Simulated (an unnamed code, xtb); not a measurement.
Zero-point energy: GFN2-xTB against B3LYP (VWN5) for 12 period-3 main-group species (kcal/mol; each level at its own relaxed geometries; xtb for GFN2-xTB; the unnamed code for the rest; where no basis is named, def2-TZVP; DFT functionals carry a dispersion term only where D3 is named).

```
species                                                                quantity  GFN2-xTB    PBE  B3LYP (VWN5)  GFN2-xTB − B3LYP (VWN5)
---------------------------------------------------  --------------------------  --------  -----  ------------  -----------------------
Al(Me)3(NH3), singlet                                harmonic zero-point energy     86.81  88.32         90.46                    -3.65
[H8NSi3]+, singlet                                   harmonic zero-point energy     43.24  44.84         46.56                    -3.32
[H6NSi2]+, singlet                                   harmonic zero-point energy     34.21  35.54         36.78                    -2.57
Cl2H4O2Si2 (SMILES O[Si@H](Cl)[Si@H](O)Cl), singlet  harmonic zero-point energy     29.64  30.87         31.74                    -2.09
H6O3Si2 (SMILES O[Si](O)(O)[SiH3]), singlet          harmonic zero-point energy     40.72  41.21         42.41                    -1.70
Al(Me)2F (SMILES [CH3][Al]([CH3])[F]), singlet       harmonic zero-point energy     44.20  44.71         45.80                    -1.60
SiCl3(OH), singlet                                   harmonic zero-point energy     11.29  11.92         12.20                    -0.91
BCl3, singlet                                        harmonic zero-point energy      3.84   4.67          4.73                    -0.89
SiF4, singlet                                        harmonic zero-point energy      7.13   7.58          7.84                    -0.71
[C2H7Si]+, singlet                                   harmonic zero-point energy     49.41  48.78         50.10                    -0.69
SiCl4, singlet                                       harmonic zero-point energy      3.80   4.42          4.49                    -0.69
Si(Me)3Cl (SMILES C[Si](C)(C)Cl), singlet            harmonic zero-point energy     70.25  68.56         70.31                    -0.06
```

Over these rows GFN2-xTB lies above B3LYP (VWN5) in 0 and below it in 12. Mean signed difference -1.57 kcal/mol (median -1.25), mean absolute 1.57 kcal/mol. Range: -3.65 (Al(Me)3(NH3), singlet) to -0.06 (Si(Me)3Cl (SMILES C[Si](C)(C)Cl), singlet); the mean absolute value is 4.2 % of the mean B3LYP (VWN5) value.

B3LYP (VWN5) is itself an approximate functional, so these are differences between two approximations. How the rows were picked: each rests on the lowest structure that B3LYP (VWN5) found for a species, here main-group singlets alone, and only if it has the bonds drawn (isomer and cluster sets apart). 33 such values of this class stand on points that pass the checks (modes over 15 cm⁻¹, clear bonding, no singlet with degenerate open orbitals and, where defined, T1 under 0.022 for singlets or 0.03 for open shells and <S²> within 0.1 of the pure value); species with a large T1 in CCSD(T) are not taken. For 20 of them GFN2-xTB reaches like points (same bonds, angles within 12°, torsions within 30°, angle sums at three-coordinate atoms within 8°) that pass too; the other 13 are left out, so the spread may be understated. These 12, one a species, are a random draw from those not tabulated elsewhere. Differences are taken before rounding.
